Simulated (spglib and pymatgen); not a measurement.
## Ge(SeO₃)₂: one structure

Space group Pa-3 (No. 205); a = b = c = 7.7981 Å, α = β = γ = 90.00°

```tsv
atom	site	symmetry	x	y	z
Ge	4b	.-3.	0.5000	0.5000	0.5000
Se	8c	.3.	0.1699	0.1699	0.1699
O	24d	1	0.0275	0.2611	0.0285
```

Primitive lattice vectors (Å):
```
7.7981  0.0000  0.0000
0.0000  7.7981  0.0000
0.0000  0.0000  7.7981
```

Question: Give the reciprocal lattice vectors (with 2π) and the volume of the Brillouin zone.

Answer: rows in 1/Å:
```
0.8057  0.0000  0.0000
0.0000  0.8057  0.0000
0.0000  0.0000  0.8057
```

Zone volume 0.5231 Å⁻³.

Question: Reduce the Γ-centred 3×3×3 Monkhorst–Pack mesh by symmetry and time reversal: how many points are left?

Answer: 4 of 27.

Question: Which high-symmetry points and path would a band plot use?

Answer: This is not unique; one that fits is the path of Hinuma et al. (seekpath, lattice type cP1): Γ–X, X–M, M–Γ, Γ–R, R–X, R–M, M–X_1.

| point | k1 | k2 | k3 |
|---|---|---|---|
| Γ | 0.0000 | 0.0000 | 0.0000 |
| X | 0.0000 | 0.5000 | 0.0000 |
| M | 0.5000 | 0.5000 | 0.0000 |
| R | 0.5000 | 0.5000 | 0.5000 |
| X_1 | 0.5000 | 0.0000 | 0.0000 |

Structure: Materials Project mp-1204060, relaxed with DFT. (spglib and pymatgen; tolerance 0.01 Å.)
